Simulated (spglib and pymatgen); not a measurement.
Simulated powder pattern, Fe Kα, λ = 1.93735 Å (kinematic, ideal powder, no thermal factors, no anomalous dispersion; the 14 strongest lines at most, above 1 %, up to 2θ = 90°):

```csv
2θ (°),I/Imax (%)
29.49,17
42.98,100
52.32,50
61.21,2.5
63.60,9.5
69.95,25
71.64,3.2
84.67,2.2
86.80,26
```

Pick the candidate that matches the pattern.
(A) Zn(GaTe2)2, I-4 (No. 82), a = b = 6.0137 Å, c = 11.9234 Å, α = β = γ = 90.00°
(B) GdZnGa, P6₃/mmc (No. 194), a = b = 4.3943 Å, c = 7.3526 Å, α = β = 90.00°, γ = 120.00°
(C) Eu(ZnGa)2, I4/mmm (No. 139), a = b = 4.2518 Å, c = 10.7317 Å, α = β = γ = 90.00°
(D) Zn(GaS2)2, I-4 (No. 82), a = b = 5.3090 Å, c = 10.4155 Å, α = β = γ = 90.00°

B, GdZnGa, P6₃/mmc (No. 194), a = b = 4.3943 Å, c = 7.3526 Å, α = β = 90.00°, γ = 120.00°

Other candidates: Eu(ZnGa)2, DFT-relaxed, Materials Project mp-1225416; Zn(GaTe2)2, DFT-relaxed, Materials Project mp-15777; Zn(GaS2)2, DFT-relaxed, Materials Project mp-5350.

The structure is the DFT-relaxed one (GGA, GGA+U or r2SCAN) of Materials Project entry mp-1077244. By spglib and pymatgen, symprec 0.01 Å.
